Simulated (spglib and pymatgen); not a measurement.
Space group I4₁/a, origin choice 1 (No. 88); a = 8.2280 Å, b = 8.2280 Å, c = 16.4108 Å, α = 90.00°, β = 90.00°, γ = 90.00°

```csv
atom,site,symmetry,x,y,z
Ba,4b,-4..,0.0000,0.0000,0.5000
Sr,4a,-4..,0.0000,0.0000,0.0000
I,16f,1,0.2407,0.2477,0.1307
```

**Question.** Expand the sites to the full conventional cell.

**Answer.** 24 atoms, in fractional coordinates:

| atom | x | y | z |
|---|---|---|---|
| Ba | 0.0000 | 0.0000 | 0.5000 |
| Ba | 0.0000 | 0.5000 | 0.7500 |
| Ba | 0.5000 | 0.0000 | 0.2500 |
| Ba | 0.5000 | 0.5000 | 0.0000 |
| Sr | 0.0000 | 0.0000 | 0.0000 |
| Sr | 0.0000 | 0.5000 | 0.2500 |
| Sr | 0.5000 | 0.0000 | 0.7500 |
| Sr | 0.5000 | 0.5000 | 0.5000 |
| I | 0.2407 | 0.2477 | 0.1307 |
| I | 0.2407 | 0.7477 | 0.1193 |
| I | 0.2477 | 0.2593 | 0.3807 |
| I | 0.2477 | 0.7593 | 0.8693 |
| I | 0.2523 | 0.2407 | 0.8807 |
| I | 0.2523 | 0.7407 | 0.3693 |
| I | 0.2593 | 0.2523 | 0.6307 |
| I | 0.2593 | 0.7523 | 0.6193 |
| I | 0.7407 | 0.2477 | 0.6193 |
| I | 0.7407 | 0.7477 | 0.6307 |
| I | 0.7477 | 0.2593 | 0.3693 |
| I | 0.7477 | 0.7593 | 0.8807 |
| I | 0.7523 | 0.2407 | 0.8693 |
| I | 0.7523 | 0.7407 | 0.3807 |
| I | 0.7593 | 0.2523 | 0.1193 |
| I | 0.7593 | 0.7523 | 0.1307 |

The structure is the DFT-relaxed one (GGA, GGA+U or r2SCAN) of Materials Project entry mp-1178505. Worked out with spglib and pymatgen to 0.01 Å.
